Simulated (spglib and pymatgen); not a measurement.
## Rb3Sc2Br9 structure problem

```cif
data_Br18Rb6Sc4
_chemical_formula_sum 'Rb6 Sc4 Br18'
_space_group_name_H-M_alt 'P63/mmc'
_space_group_IT_number 194
_space_group_name_Hall '-P 6c 2c'
_cell_length_a 7.58648
_cell_length_b 7.58648
_cell_length_c 19.28792
_cell_angle_alpha 90.000
_cell_angle_beta 90.000
_cell_angle_gamma 120.000
loop_
_atom_site_label
_atom_site_type_symbol
_atom_site_symmetry_multiplicity
_atom_site_Wyckoff_symbol
_atom_site_fract_x
_atom_site_fract_y
_atom_site_fract_z
_atom_site_occupancy
Rb1 Rb 4 f 0.33333 0.66667 0.06854 1
Rb2 Rb 2 b 0.00000 0.00000 0.25000 1
Sc1 Sc 4 f 0.66667 0.33333 0.15586 1
Br1 Br 12 k 0.33398 0.16699 0.08732 1
Br2 Br 6 h 0.50735 0.01469 0.25000 1
```

Q: Treat the ions as point charges Rb +1, Sc +3, Br -1: what are the Madelung potentials and the lattice sum per formula unit?

A: Ewald energy -111.40 eV per Rb3Sc2Br9 (-10749 kJ/mol). Potentials: Rb (4f) -7.69 V, Rb (2b) -6.70 V, Sc (4f) -20.01 V, Br (12k) 7.79 V, Br (6h) 11.32 V (zero of potential: the cell average). This is the point-charge term alone, without repulsion, polarisation or covalency.

Coordinates from mp-1209523 of the Materials Project (computed, not measured). Worked out with spglib and pymatgen to 0.01 Å.
